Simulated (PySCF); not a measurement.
Gas-phase reaction: 2 AlClF₂ + 3 Br₂ + Cl₂ = 2 AlBr₃ + 4 ClF

Method: PySCF energies plus ideal-gas RRHO corrections (1 bar). The comparison is the NASA 1993 polynomial table, which mixes measured and estimated data. After a fit of one offset per element over all species, the range-separated, M06-2X, PBE0/def2-QZVP and CCSD(T)/def2-TZVPP enthalpies, where run, lie to one side of the table for AlBr₃ (-15 kJ/mol): a fault of the table's entry, another state or a shared error of the levels is possible; this was not checked at source. † marks an energy on the PBE0/def2-TZVP geometry and frequencies; other levels use their own. MP2 and CCSD(T) freeze the core. All species are closed-shell singlets. Br: all electrons, no relativistic terms. For this reaction the table lies outside the span of B3LYP, CCSD(T), M06-2X, MP2, PBE0, r2SCAN, ωB97M-V, ωB97X-V in their largest bases here; which side is off was not settled. MP2 isn't extrapolated to the basis-set limit; its ΔH°(298 K) is 824.5 kJ in def2-SVP and 849.7 kJ in def2-TZVPP. CCSD(T) isn't extrapolated to the basis-set limit; its ΔH°(298 K) is 807.2 kJ in def2-SVP and 823.0 kJ in def2-TZVPP. The harmonic model lacks anharmonicity and excited electronic states, which grow with temperature; levels with a mode under 35 cm⁻¹ are left out. Soft modes under 120 cm⁻¹ make the harmonic entropy rough for AlBr₃. The table's entry may be an old estimate for AlClF₂, AlBr₃, ClF (not checked at source).

```
level                ΔH°(298 K), kJ  minus table  ΔG°(2000 K), kJ
-------------------  --------------  -----------  ---------------
table                         883.5            -            846.6
CCSD(T)/def2-TZVPP†           823.0        -60.5            793.3
M06-2X/def2-TZVP†             831.6        -51.9            801.9
MP2/def2-SVP†                 824.5        -59.0            794.8
PBE/def2-TZVP†                790.4        -93.1            760.7
PBE0/def2-QZVP†               820.6        -62.9            790.9
PBE0/def2-TZVP                807.3        -76.2            777.6
r2SCAN/def2-TZVP†             818.6        -64.9            788.9
LDA/def2-TZVP†                788.0        -95.5            758.3
ωB97M-V/def2-TZVP†            808.8        -74.7            779.1
```
